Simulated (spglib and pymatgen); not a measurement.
Space group Fm-3m (No. 225); a = 10.4962 Å, b = 10.4962 Å, c = 10.4962 Å, α = 90.00°, β = 90.00°, γ = 90.00°

```csv
atom,site,symmetry,x,y,z
Zr,8c,-43m,0.2500,0.2500,0.2500
Ni,4a,m-3m,0.0000,0.0000,0.0000
Ni,32f,.3m,0.3859,0.3859,0.3859
Ni,48h,m.m2,0.0000,0.1695,0.1695
B,24e,4m.m,0.0000,0.0000,0.2688
```

Primitive lattice vectors (Å):
```
0.0000  5.2481  5.2481
5.2481  0.0000  5.2481
5.2481  5.2481  0.0000
```

Task: Compute the reciprocal basis b1, b2, b3 (a_i·b_j = 2π δ_ij).

Result: rows in 1/Å:
```
-0.5986   0.5986   0.5986
 0.5986  -0.5986   0.5986
 0.5986   0.5986  -0.5986
```

Zone volume 0.8580 Å⁻³.

Task: Reduce the Γ-centred 4×4×4 Monkhorst–Pack mesh by symmetry and time reversal: how many points are left?

Result: 8 of 64.

Task: Give a standard band path and its points in this reciprocal basis.

Result: Several could match; the one computed here: the path of Hinuma et al. (seekpath, lattice type cF2): Γ–X, X–U, K–Γ, Γ–L, L–W, W–X.

```tsv
point	k1	k2	k3
Γ	0.0000	0.0000	0.0000
X	0.5000	0.0000	0.5000
U	0.6250	0.2500	0.6250
K	0.3750	0.3750	0.7500
L	0.5000	0.5000	0.5000
W	0.5000	0.2500	0.7500
```

The structure is the DFT-relaxed one (GGA, GGA+U or r2SCAN) of Materials Project entry mp-5172. Worked out with spglib and pymatgen to 0.01 Å.
